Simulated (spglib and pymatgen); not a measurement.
InGaAg2(TeSe)2 in C2

Space group C2 (No. 5); a = 8.9460 Å, b = 12.1329 Å, c = 6.3055 Å, α = γ = 90.00°, β = 134.75°

```
atom  site  symmetry       x       y       z
----  ----  --------  ------  ------  ------
In      2b         2  0.5000  0.9908  0.5000
Ga      2a         2  0.0000  0.2594  0.0000
Ag      2a         2  0.0000  0.7543  0.0000
Ag      2b         2  0.5000  0.4951  0.5000
Te      4c         1  0.2619  0.6308  0.0052
Se      4c         1  0.2314  0.3695  0.4680
```

Problem. List all atoms of the conventional cell.

Solution. 16 atoms, in fractional coordinates:

```json
[
 {"atom": "In", "x": "0.0000", "y": "0.4908", "z": "0.5000"},
 {"atom": "In", "x": "0.5000", "y": "0.9908", "z": "0.5000"},
 {"atom": "Ga", "x": "0.0000", "y": "0.2594", "z": "0.0000"},
 {"atom": "Ga", "x": "0.5000", "y": "0.7594", "z": "0.0000"},
 {"atom": "Ag", "x": "0.0000", "y": "0.7543", "z": "0.0000"},
 {"atom": "Ag", "x": "0.5000", "y": "0.2543", "z": "0.0000"},
 {"atom": "Ag", "x": "0.0000", "y": "0.9951", "z": "0.5000"},
 {"atom": "Ag", "x": "0.5000", "y": "0.4951", "z": "0.5000"},
 {"atom": "Te", "x": "0.2381", "y": "0.1308", "z": "0.9948"},
 {"atom": "Te", "x": "0.2619", "y": "0.6308", "z": "0.0052"},
 {"atom": "Te", "x": "0.7381", "y": "0.6308", "z": "0.9948"},
 {"atom": "Te", "x": "0.7619", "y": "0.1308", "z": "0.0052"},
 {"atom": "Se", "x": "0.2314", "y": "0.3695", "z": "0.4680"},
 {"atom": "Se", "x": "0.2686", "y": "0.8695", "z": "0.5320"},
 {"atom": "Se", "x": "0.7314", "y": "0.8695", "z": "0.4680"},
 {"atom": "Se", "x": "0.7686", "y": "0.3695", "z": "0.5320"}
]
```

Coordinates from mp-1223912 of the Materials Project (computed, not measured). Analysis: spglib and pymatgen, 0.01 Å.
